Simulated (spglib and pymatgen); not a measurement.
**ErGePd: one structure**

```
CELL_PARAMETERS angstrom
     -2.19356    10.43322     3.80214
      2.19356   -10.43322     3.80214
      2.19356    10.43322    -3.80214
ATOMIC_POSITIONS crystal
  Er 0.46500 0.46500 0.00000
  Er 0.79820 0.46490 0.33330
  Er 0.13160 0.46490 0.66670
  Er 0.04820 0.54820 0.50000
  Er 0.70850 0.54150 0.16700
  Er 0.37450 0.54150 0.83300
  Ge 0.91220 0.84660 0.06560
  Ge 0.78100 0.84660 0.93440
  Ge 0.39850 0.16290 0.23560
  Ge 0.92730 0.16290 0.76440
  Ge 0.25260 0.84580 0.40680
  Ge 0.43900 0.84580 0.59320
  Pd 0.27800 0.17350 0.10450
  Pd 0.06900 0.17350 0.89550
  Pd 0.10040 0.83360 0.26680
  Pd 0.56680 0.83360 0.73320
  Pd 0.60620 0.17790 0.42830
  Pd 0.74960 0.17790 0.57170
```

### Question
Give the reciprocal lattice vectors (with 2π) and the volume of the Brillouin zone.

### Answer
rows in 1/Å:
```
0.0000  0.3011  0.8263
1.4322  0.0000  0.8263
1.4322  0.3011  0.0000
```

Zone volume 0.7127 Å⁻³.

### Question
Reduce the Γ-centred 10×10×10 Monkhorst–Pack mesh by symmetry and time reversal: how many points are left?

### Answer
171 of 1000.

### Question
Give a standard band path and its points in this reciprocal basis.

### Answer
Several could match; the one computed here: the path of Hinuma et al. (seekpath, lattice type oI3): Γ–X, X–F_0, Σ_0–Γ, Γ–Λ_0, G_0–X, Γ–R, R–W, W–S, S–Γ, Γ–T, T–W.

```
point       k1       k2       k3
-----  -------  -------  -------
Γ       0.0000   0.0000   0.0000
X       0.5000  -0.5000   0.5000
F_0     0.2611  -0.2611   0.7389
Σ_0    -0.2611   0.2611   0.2611
Λ_0     0.2832   0.2832  -0.2832
G_0     0.7168  -0.2832   0.2832
R       0.0000   0.5000   0.0000
W       0.2500   0.2500   0.2500
S       0.5000   0.0000   0.0000
T       0.0000   0.0000   0.5000
```

Structure: Materials Project mp-1106394, relaxed with DFT. (spglib and pymatgen; tolerance 0.01 Å.)
